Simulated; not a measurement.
The lowest singlet and triplet of C2H4 (SMILES [CH]C); geometries from B3LYP-D3(BJ)/def2-TZVP, each state relaxed from the structure named, with no frequency check.
Singlet (charge 0, multiplicity 1):
```xyz
6

C      0.75921    -0.41551     0.04138
C     -0.55691     0.18062    -0.08390
H      1.48075     0.42277     0.10174
H     -0.64873     0.29310     1.03002
H     -1.36220    -0.49428    -0.37683
H     -0.68364     1.18774    -0.49980
```

A positive gap puts the triplet lower; no zero-point energy. R- takes a restricted singlet. U- takes an unrestricted singlet (broken symmetry where lower, unprojected). The triplet is unrestricted in single-reference levels.

Cores are frozen in the correlated methods.

Programs: an electronic-structure code with Gaussian orbitals. Each number belongs to the level named beside it.

```csv
level,"gap E(singlet) − E(triplet), vertical, at the singlet's geometry (kcal/mol)"
U-B3LYP/def2-TZVPP (spin-contaminated),-14.93
U-BHLYP/def2-TZVPP (spin-contaminated),-13.75
U-wB97M-V/def2-TZVPP,[?]
U-B2PLYP/def2-TZVPP (spin-contaminated),-13.72
R-MP2/cc-pVTZ,[?]
R-SCS-MP2/cc-pVDZ,-11.79
R-CCSD(T)/cc-pVDZ,-11.77
R-CCSD(T)/cc-pVQZ,-14.78
R-CCSDT/cc-pVDZ,-11.91
```

Question: What belongs in the gaps?

Answer: 
- U-wB97M-V/def2-TZVPP, gap E(singlet) − E(triplet), vertical, at the singlet's geometry (kcal/mol): -17.29
- R-MP2/cc-pVTZ, gap E(singlet) − E(triplet), vertical, at the singlet's geometry (kcal/mol): -11.10

Doubts at one or more of the structures used: a restricted determinant that unrestricted orbitals would lower (R-MP2/cc-pVTZ, R-SCS-MP2/cc-pVDZ, R-CCSD(T)/cc-pVDZ, R-CCSD(T)/cc-pVQZ, R-CCSDT/cc-pVDZ).
